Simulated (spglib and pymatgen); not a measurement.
# DyMg3 in Fm-3m

Space group Fm-3m (No. 225); a = b = c = 7.2740 Å, α = β = γ = 90.00°

```
atom  site  symmetry       x       y       z
----  ----  --------  ------  ------  ------
Dy      4a      m-3m  0.0000  0.0000  0.0000
Mg      8c      -43m  0.2500  0.2500  0.2500
Mg      4b      m-3m  0.5000  0.5000  0.5000
```

**Question.** Generate every atomic position in the conventional cell.

**Answer.** 16 atoms, in fractional coordinates:

```csv
atom,x,y,z
Dy,0.0000,0.0000,0.0000
Dy,0.0000,0.5000,0.5000
Dy,0.5000,0.0000,0.5000
Dy,0.5000,0.5000,0.0000
Mg,0.2500,0.2500,0.2500
Mg,0.2500,0.2500,0.7500
Mg,0.2500,0.7500,0.2500
Mg,0.2500,0.7500,0.7500
Mg,0.7500,0.2500,0.2500
Mg,0.7500,0.2500,0.7500
Mg,0.7500,0.7500,0.2500
Mg,0.7500,0.7500,0.7500
Mg,0.0000,0.0000,0.5000
Mg,0.0000,0.5000,0.0000
Mg,0.5000,0.0000,0.0000
Mg,0.5000,0.5000,0.5000
```

The structure is the DFT-relaxed one (GGA, GGA+U or r2SCAN) of Materials Project entry mp-1546. Analysis: spglib and pymatgen, 0.01 Å.
